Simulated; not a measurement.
Gas-phase reaction in SMILES: COB(C)C [methoxy(dimethyl)borane] -> [CH2]B(C)OC + H atom (the C-H bond at the site shown breaks; other sites are not compared here)
Each molecule is optimised on its own at B3LYP-D3(BJ)/def2-TZVP, one conformer each, not searched for the lowest.

Quantity: bond dissociation energy (electronic energy difference), in kJ/mol. Valence correlation only, unless marked. Open shells are spin-unrestricted. Spin-orbit coupling is left out. Non-relativistic. CBS(X,Y): correlation extrapolated as X^-3; Hartree-Fock from the larger set.

```csv
level,program,bond dissociation energy (kJ/mol)
PBE-D3(BJ)/def2-TZVPD,unnamed code + dftd3,420.4
PBE-D4/def2-TZVPD,unnamed code + dftd4,420.3
revPBE/def2-TZVPD,unnamed code,409.6
r2SCAN/def2-TZVPD,unnamed code,414.1
BHLYP-D3(BJ)/def2-TZVPD,unnamed code + dftd3,(withheld)
r2SCANh/def2-TZVPD,unnamed code,414.4
B2PLYP-D3(BJ)/def2-TZVPD,unnamed code + dftd3,424.7
"CCSD(T)/CBS(cc-pVTZ,cc-pVQZ)",unnamed code,436.1
```

Question: Complete the blanks.

Answer: 
- BHLYP-D3(BJ)/def2-TZVPD, bond dissociation energy (kJ/mol): 419.7
